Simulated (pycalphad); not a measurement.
An equivalent pycalphad script:

```python
from pycalphad import Database, equilibrium, calculate, variables as v
import numpy as np
db = Database('COST507.tdb')
comps = ['ZN', 'CR', 'VA']
phases = ['BCC_A2', 'CRZN13', 'CRZN17', 'HCP_ZN', 'LIQUID']
eq = equilibrium(db, comps, phases, {v.X('CR'): 0.8355, v.T: np.arange(1450, 349, -25), v.P: 101325, v.N: 1}, output=['HM', 'SM'])
```

CALPHAD calculation (pycalphad, COST 507 light-alloy database (1999)), 1 atm. No gas phase is included, though pure Zn would boil below 1177 °C. The data set is of 1999 and partly superseded. Phase fractions are per mole of atoms. Diffusion is slow at the low end, where real alloys seldom reach equilibrium.

Results at three of the temperatures:

```
T = 1275.00 K, P = 101325 Pa, N = 1 mol of atoms
G = -58395 J/mol, H = 30613 J/mol, S = 69.81 J/(mol K)  (SER reference)
chemical potentials (J/mol): Zn -84440, Cr -53267
phase             fraction      x(Zn)      x(Cr)
BCC_A2              0.8205   3.52e-05     1.0000
LIQUID              0.1795     0.9164     0.0836
```

```
T = 1150.00 K, P = 101325 Pa, N = 1 mol of atoms
G = -49906 J/mol, H = 26010 J/mol, S = 66.01 J/(mol K)  (SER reference)
chemical potentials (J/mol): Zn -72508, Cr -45455
phase             fraction      x(Zn)      x(Cr)
BCC_A2              0.8274   3.81e-05     1.0000
LIQUID              0.1726     0.9528     0.0472
```

```
T = 525.00 K, P = 101325 Pa, N = 1 mol of atoms
G = -15790 J/mol, H = 5629 J/mol, S = 40.80 J/(mol K)  (SER reference)
chemical potentials (J/mol): Zn -24434, Cr -14088
phase             fraction      x(Zn)      x(Cr)
BCC_A2              0.8229   3.89e-05     1.0000
CRZN13              0.1771     0.9286     0.0714
```

Changes of the phase set, refined by bisection:

| T (°C) | phases above | phases below |
|---|---|---|
| 490 ± 1 | bcc + liquid | bcc + CRZN13 |

Database names, with the compositions (at.%) that they take in these runs: CRZN13: Zn 93 Cr 7. BCC_A2 is bcc.
